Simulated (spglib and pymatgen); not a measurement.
# LiCdPO$_{4}$: a form to analyse

The cell below is in an arbitrary setting: basis, origin, orientation and order of atoms are not standard.

```xyz
28
Lattice="4.0512 11.5972 5.7166 -5.1158 -2.4819 5.6687 0.9203 -0.6154 4.7387" Properties=species:S:1:pos:R:3 pbc="T T T"
Cd     1.4816     2.9062     4.0799
Cd     0.5698     7.7176     7.8189
Cd    -1.7906     5.7735    10.5235
Cd    -0.8789     0.9621     6.7846
Li    -4.2686    -2.9604     9.5881
Li    -0.1220     4.3712     7.3628
Li     1.9206    10.1097    10.2100
Li    -2.2261     2.7780    12.4353
O     -2.7347    -0.1195     6.0591
O      1.3162     5.5729     8.6191
O     -2.1679     1.7516     8.6584
O      2.3963     8.8041     8.5830
O     -0.3678     7.0355    13.8552
O      0.9480     1.0053     5.4576
O      1.8176     6.9409     5.9224
O      2.9579    10.0766     6.3864
O     -3.3386    -1.4190     8.2281
O      0.3964     5.5759    11.0508
O      0.1957     2.4569     8.3233
O      0.7382     9.0519    11.6067
O     -1.5405     4.1549     8.9147
O      1.2269     4.5234     5.6895
O     -0.7766     2.4693    10.7341
O     -1.0518    -0.3736     2.9974
P     -3.5996    -1.2577     6.7224
P      0.7158     5.9611     5.3660
P     -1.0593     2.7080     9.2427
P      3.2561     9.9268     7.8863
```

**Question.** Determine the space group and list the independent atoms.

**Answer.** Orthorhombic, point group mm2, Pearson symbol oP28; the primitive cell holds 28 atoms. Sites, in one of the equivalent choices of origin:

Space group Pna2₁ (No. 33); a = 10.9143 Å, b = 4.8663 Å, c = 6.3863 Å, α = 90.00°, β = 90.00°, γ = 90.00°

```
atom  site  symmetry       x       y       z
----  ----  --------  ------  ------  ------
Li      4a         1  0.4971  0.0127  0.0068
Cd      4a         1  0.2160  0.0439  0.2519
P       4a         1  0.0886  0.1043  0.7491
O       4a         1  0.0436  0.7737  0.2515
O       4a         1  0.4077  0.2887  0.2460
O       4a         1  0.1557  0.2330  0.9443
O       4a         1  0.1540  0.2395  0.5545
```

Coordinates from mp-556786 of the Materials Project (computed, not measured). Analysis: spglib and pymatgen, 0.01 Å.
